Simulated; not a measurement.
Input (B3LYP-D3(BJ)/def2-TZVP):

Input for the program:
```yaml
crystal:
  periodic: [false, false, false]
  atoms:
    - {symbol: C, position_ang: [-1.25217804, 0.08561694, -0.04458645]}
    - {symbol: Si, position_ang: [0.46157010, 0.01567277, 0.01527222]}
    - {symbol: H, position_ang: [-1.72469201, -0.91091932, -0.03607898]}
    - {symbol: H, position_ang: [1.50208563, -1.09640226, 0.07795189]}
    - {symbol: H, position_ang: [1.27369327, 1.27420114, 0.01183472]}
basis:
  gaussian:
    orbitals: def2-TZVP
hamiltonian:
  xc: b3lyp
  dispersion: d3bj
total_charge: -1
phonons: {temperatures: {t_min: 298.15, t_max: 298.15, t_step: 100}}
```

Output:

```
Functional definition: B3LYP
integrals: 0.02 GiB planned
573 factors; their error is unknown
mean field: 0.19 GiB planned
mean field evaluation 1: about -8957.4567 eV, gradient 4.0e1 eV
mean field evaluation 2: about -8930.7515 eV, gradient 8.7e1 eV
mean field evaluation 4: about -8962.0498 eV, gradient 3.0e0 eV
mean field evaluation 8: about -8962.0874 eV, gradient 1.1e-1 eV
mean field evaluation 16: about -8962.1106 eV, gradient 5.7e-5 eV
mean field -8962.11060647 eV, -329.3514900511 hartree, gradient 5.7e-5 eV, S^2 0.000000; 0 other end points of the search recorded, 0 dependent functions left out
the calculation of the forces begins
reference -8962.11081747 eV, -329.3514978052 hartree; 12, 12 occupied and 74, 74 virtual orbitals, 573 factors
these checks for a lower state are left out or cut short: stability, starts, cluster_reference, orbital_swaps, neighbouring_geometries, increment
integrals: 0.02 GiB planned
573 factors; their error is unknown
mean field: 0.19 GiB planned
mean field -8962.11047490 eV, -329.3514852160 hartree, gradient 2.0e-6 eV, S^2 0.000000; 0 other end points of the search recorded, 0 dependent functions left out
the calculation of the forces begins
reference -8962.11068590 eV, -329.3514929702 hartree; 12, 12 occupied and 74, 74 virtual orbitals, 573 factors
these checks for a lower state are left out or cut short: stability, starts, cluster_reference, orbital_swaps, neighbouring_geometries, increment
integrals: 0.02 GiB planned
573 factors; their error is unknown
mean field: 0.19 GiB planned
mean field evaluation 32: about -8962.1105 eV, gradient 8.4e-7 eV
mean field -8962.11052423 eV, -329.3514870288 hartree, gradient 8.4e-7 eV, S^2 0.000000; 0 other end points of the search recorded, 0 dependent functions left out
the calculation of the forces begins
reference -8962.11073523 eV, -329.3514947829 hartree; 12, 12 occupied and 74, 74 virtual orbitals, 573 factors
these checks for a lower state are left out or cut short: stability, starts, cluster_reference, orbital_swaps, neighbouring_geometries, increment
integrals: 0.02 GiB planned
573 factors; their error is unknown
mean field: 0.19 GiB planned
mean field -8962.11056124 eV, -329.3514883890 hartree, gradient 1.5e-6 eV, S^2 0.000000; 0 other end points of the search recorded, 0 dependent functions left out
the calculation of the forces begins
reference -8962.11077219 eV, -329.3514961411 hartree; 12, 12 occupied and 74, 74 virtual orbitals, 573 factors
these checks for a lower state are left out or cut short: stability, starts, cluster_reference, orbital_swaps, neighbouring_geometries, increment
integrals: 0.02 GiB planned
573 factors; their error is unknown
mean field: 0.19 GiB planned
mean field -8962.11056319 eV, -329.3514884605 hartree, gradient 8.3e-7 eV, S^2 0.000000; 0 other end points of the search recorded, 0 dependent functions left out
the calculation of the forces begins
reference -8962.11077425 eV, -329.3514962167 hartree; 12, 12 occupied and 74, 74 virtual orbitals, 573 factors
these checks for a lower state are left out or cut short: stability, starts, cluster_reference, orbital_swaps, neighbouring_geometries, increment
integrals: 0.02 GiB planned
573 factors; their error is unknown
mean field: 0.19 GiB planned
mean field -8962.11049503 eV, -329.3514859556 hartree, gradient 8.4e-7 eV, S^2 0.000000; 0 other end points of the search recorded, 0 dependent functions left out
the calculation of the forces begins
reference -8962.11070618 eV, -329.3514937155 hartree; 12, 12 occupied and 74, 74 virtual orbitals, 573 factors
these checks for a lower state are left out or cut short: stability, starts, cluster_reference, orbital_swaps, neighbouring_geometries, increment
integrals: 0.02 GiB planned
573 factors; their error is unknown
mean field: 0.19 GiB planned
mean field -8962.11045978 eV, -329.3514846602 hartree, gradient 8.3e-7 eV, S^2 0.000000; 0 other end points of the search recorded, 0 dependent functions left out
the calculation of the forces begins
reference -8962.11067063 eV, -329.3514924087 hartree; 12, 12 occupied and 74, 74 virtual orbitals, 573 factors
these checks for a lower state are left out or cut short: stability, starts, cluster_reference, orbital_swaps, neighbouring_geometries, increment
integrals: 0.02 GiB planned
573 factors; their error is unknown
mean field: 0.19 GiB planned
mean field evaluation 64: about -8962.1105 eV, gradient 1.2e-1 eV
mean field -8962.11056763 eV, -329.3514886238 hartree, gradient 8.7e-7 eV, S^2 0.000000; 0 other end points of the search recorded, 0 dependent functions left out
the calculation of the forces begins
reference -8962.11077867 eV, -329.3514963792 hartree; 12, 12 occupied and 74, 74 virtual orbitals, 573 factors
these checks for a lower state are left out or cut short: stability, starts, cluster_reference, orbital_swaps, neighbouring_geometries, increment
integrals: 0.02 GiB planned
573 factors; their error is unknown
mean field: 0.19 GiB planned
mean field -8962.11056566 eV, -329.3514885512 hartree, gradient 8.6e-7 eV, S^2 0.000000; 0 other end points of the search recorded, 0 dependent functions left out
the calculation of the forces begins
reference -8962.11077662 eV, -329.3514963040 hartree; 12, 12 occupied and 74, 74 virtual orbitals, 573 factors
these checks for a lower state are left out or cut short: stability, starts, cluster_reference, orbital_swaps, neighbouring_geometries, increment
integrals: 0.02 GiB planned
573 factors; their error is unknown
mean field: 0.19 GiB planned
mean field -8962.11056964 eV, -329.3514886974 hartree, gradient 9.0e-7 eV, S^2 0.000000; 0 other end points of the search recorded, 0 dependent functions left out
the calculation of the forces begins
reference -8962.11078058 eV, -329.3514964494 hartree; 12, 12 occupied and 74, 74 virtual orbitals, 573 factors
these checks for a lower state are left out or cut short: stability, starts, cluster_reference, orbital_swaps, neighbouring_geometries, increment
integrals: 0.02 GiB planned
573 factors; their error is unknown
mean field: 0.19 GiB planned
mean field -8962.11059378 eV, -329.3514895847 hartree, gradient 1.7e-6 eV, S^2 0.000000; 0 other end points of the search recorded, 0 dependent functions left out
the calculation of the forces begins
reference -8962.11080484 eV, -329.3514973410 hartree; 12, 12 occupied and 74, 74 virtual orbitals, 573 factors
these checks for a lower state are left out or cut short: stability, starts, cluster_reference, orbital_swaps, neighbouring_geometries, increment
integrals: 0.02 GiB planned
573 factors; their error is unknown
mean field: 0.19 GiB planned
mean field -8962.11056497 eV, -329.3514885258 hartree, gradient 1.2e-6 eV, S^2 0.000000; 0 other end points of the search recorded, 0 dependent functions left out
the calculation of the forces begins
reference -8962.11077600 eV, -329.3514962811 hartree; 12, 12 occupied and 74, 74 virtual orbitals, 573 factors
these checks for a lower state are left out or cut short: stability, starts, cluster_reference, orbital_swaps, neighbouring_geometries, increment
integrals: 0.02 GiB planned
573 factors; their error is unknown
mean field: 0.19 GiB planned
mean field evaluation 96: about -8962.1105 eV, gradient 8.0e-2 eV
mean field -8962.11056800 eV, -329.3514886373 hartree, gradient 1.3e-6 eV, S^2 0.000000; 0 other end points of the search recorded, 0 dependent functions left out
the calculation of the forces begins
reference -8962.11077897 eV, -329.3514963902 hartree; 12, 12 occupied and 74, 74 virtual orbitals, 573 factors
these checks for a lower state are left out or cut short: stability, starts, cluster_reference, orbital_swaps, neighbouring_geometries, increment
integrals: 0.02 GiB planned
573 factors; their error is unknown
mean field: 0.19 GiB planned
mean field -8962.11059477 eV, -329.3514896210 hartree, gradient 1.0e-6 eV, S^2 0.000000; 0 other end points of the search recorded, 0 dependent functions left out
the calculation of the forces begins
reference -8962.11080573 eV, -329.3514973738 hartree; 12, 12 occupied and 74, 74 virtual orbitals, 573 factors
these checks for a lower state are left out or cut short: stability, starts, cluster_reference, orbital_swaps, neighbouring_geometries, increment
integrals: 0.02 GiB planned
573 factors; their error is unknown
mean field: 0.19 GiB planned
mean field -8962.11057345 eV, -329.3514888376 hartree, gradient 1.6e-6 eV, S^2 0.000000; 0 other end points of the search recorded, 0 dependent functions left out
the calculation of the forces begins
reference -8962.11078449 eV, -329.3514965931 hartree; 12, 12 occupied and 74, 74 virtual orbitals, 573 factors
these checks for a lower state are left out or cut short: stability, starts, cluster_reference, orbital_swaps, neighbouring_geometries, increment
integrals: 0.02 GiB planned
573 factors; their error is unknown
mean field: 0.19 GiB planned
mean field -8962.11059100 eV, -329.3514894826 hartree, gradient 1.2e-6 eV, S^2 0.000000; 0 other end points of the search recorded, 0 dependent functions left out
the calculation of the forces begins
reference -8962.11080200 eV, -329.3514972365 hartree; 12, 12 occupied and 74, 74 virtual orbitals, 573 factors
these checks for a lower state are left out or cut short: stability, starts, cluster_reference, orbital_swaps, neighbouring_geometries, increment
integrals: 0.02 GiB planned
573 factors; their error is unknown
mean field: 0.19 GiB planned
mean field -8962.11059377 eV, -329.3514895844 hartree, gradient 1.3e-6 eV, S^2 0.000000; 0 other end points of the search recorded, 0 dependent functions left out
the calculation of the forces begins
reference -8962.11080478 eV, -329.3514973388 hartree; 12, 12 occupied and 74, 74 virtual orbitals, 573 factors
these checks for a lower state are left out or cut short: stability, starts, cluster_reference, orbital_swaps, neighbouring_geometries, increment
integrals: 0.02 GiB planned
573 factors; their error is unknown
mean field: 0.19 GiB planned
mean field evaluation 128: about -8962.1106 eV, gradient 4.6e-2 eV
mean field -8962.11059489 eV, -329.3514896254 hartree, gradient 7.0e-7 eV, S^2 0.000000; 0 other end points of the search recorded, 0 dependent functions left out
the calculation of the forces begins
reference -8962.11080583 eV, -329.3514973773 hartree; 12, 12 occupied and 74, 74 virtual orbitals, 573 factors
these checks for a lower state are left out or cut short: stability, starts, cluster_reference, orbital_swaps, neighbouring_geometries, increment
integrals: 0.02 GiB planned
573 factors; their error is unknown
mean field: 0.19 GiB planned
mean field -8962.11057802 eV, -329.3514890053 hartree, gradient 2.9e-6 eV, S^2 0.000000; 0 other end points of the search recorded, 0 dependent functions left out
the calculation of the forces begins
reference -8962.11078908 eV, -329.3514967617 hartree; 12, 12 occupied and 74, 74 virtual orbitals, 573 factors
these checks for a lower state are left out or cut short: stability, starts, cluster_reference, orbital_swaps, neighbouring_geometries, increment
integrals: 0.02 GiB planned
573 factors; their error is unknown
mean field: 0.19 GiB planned
mean field -8962.11058922 eV, -329.3514894170 hartree, gradient 1.3e-6 eV, S^2 0.000000; 0 other end points of the search recorded, 0 dependent functions left out
the calculation of the forces begins
reference -8962.11080022 eV, -329.3514971710 hartree; 12, 12 occupied and 74, 74 virtual orbitals, 573 factors
these checks for a lower state are left out or cut short: stability, starts, cluster_reference, orbital_swaps, neighbouring_geometries, increment
integrals: 0.02 GiB planned
573 factors; their error is unknown
mean field: 0.19 GiB planned
mean field -8962.11058343 eV, -329.3514892043 hartree, gradient 1.1e-6 eV, S^2 0.000000; 0 other end points of the search recorded, 0 dependent functions left out
the calculation of the forces begins
reference -8962.11079443 eV, -329.3514969585 hartree; 12, 12 occupied and 74, 74 virtual orbitals, 573 factors
Total energy: -8962.24327069 eV, -329.3563653713 hartree
Atom 0 at    -1.252178     0.085617    -0.044586 Å, force     0.000093    -0.000006     0.000003 eV/Å
Atom 1 at     0.461570     0.015673     0.015272 Å, force    -0.000253     0.000016    -0.000009 eV/Å
Atom 2 at    -1.724692    -0.910919    -0.036079 Å, force     0.000168     0.000085     0.000004 eV/Å
Atom 3 at     1.502086    -1.096402     0.077952 Å, force     0.000046    -0.000064     0.000003 eV/Å
Atom 4 at     1.273693     1.274201     0.011835 Å, force    -0.000053    -0.000030    -0.000001 eV/Å
Dipole moment:     0.545266    -0.249526     0.024641 e Å
Vibrations: 365.13 515.32 754.03 799.61 953.23 1005.28 1948.76 2120.02 2976.83 cm⁻¹, zero-point energy 0.709079 eV
```

It need not be the lowest isomer of its formula. Whether it binds its extra electron was not tested at this geometry.
